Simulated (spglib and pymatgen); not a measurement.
Space group P-1 (No. 2); a = 6.380 Å, b = 8.005 Å, c = 9.328 Å, α = 104.49°, β = 108.50°, γ = 101.23°

```
atom  site  symmetry       x       y       z
----  ----  --------  ------  ------  ------
Fe      2i         1  0.3880  0.4521  0.1177
Fe      2i         1  0.0472  0.7241  0.5259
Ni      2i         1  0.2696  0.8018  0.2787
Ni      1a        -1  0.0000  0.0000  0.0000
P       2i         1  0.3977  0.2252  0.3724
P       2i         1  0.2335  0.1470  0.7735
P       2i         1  0.9089  0.4040  0.1663
O       2i         1  0.7892  0.0515  0.2934
O       2i         1  0.4522  0.3648  0.2919
O       2i         1  0.2751  0.0368  0.2384
O       2i         1  0.5382  0.7360  0.2237
O       2i         1  0.6328  0.2296  0.4976
O       2i         1  0.2487  0.2728  0.4669
O       2i         1  0.8842  0.2117  0.0785
O       2i         1  0.2315  0.1941  0.9472
O       2i         1  0.1262  0.5328  0.1628
O       2i         1  0.0641  0.5520  0.6542
O       2i         1  0.0216  0.1930  0.6674
O       2i         1  0.6924  0.4635  0.0848
```

Problem. List the strongest reflections for Cu Kα radiation (λ = 1.54184 Å).

Solution. Simulated powder pattern, Cu Kα, λ = 1.54184 Å (kinematic, ideal powder, no thermal factors, no anomalous dispersion; the 30 strongest lines at most, above 1 %, up to 2θ = 90°):

```
2θ (°)  I/Imax (%)             hkl
------  ----------  --------------
11.97          8.7           (010)
13.07           20        (0 -1 1)
15.34           14           (100)
18.52           23  (-1 1 1)+(011)
20.61           27        (1 -1 1)
22.18          8.7           (110)
24.06           10           (020)
28.53           19        (1 -1 2)
28.55           27        (-2 0 1)
29.53          100           (021)
29.67           27        (2 -1 0)
30.10           13        (-2 0 2)
30.34           74        (0 -1 3)
30.93           12           (102)
31.14           10        (1 -2 2)
31.71           19        (-2 1 2)
33.18          9.6        (2 -2 0)
33.24           16        (2 1 -1)
33.28           17        (2 1 -2)
34.42           20        (1 2 -3)
35.55           17        (0 -3 2)
37.79          8.6        (-2 1 3)
41.54          8.5           (031)
43.35           13        (-3 1 2)
46.70           21  (122)+(0 -3 4)
49.26           12           (014)
58.12           15        (3 -3 2)
58.63           17  (-4 1 1)+(311)
61.29          8.3  (042)+(2 -5 0)
63.26          8.5        (1 3 -6)
```

Coordinates from mp-17258 of the Materials Project (computed, not measured). (spglib and pymatgen; tolerance 0.01 Å.)
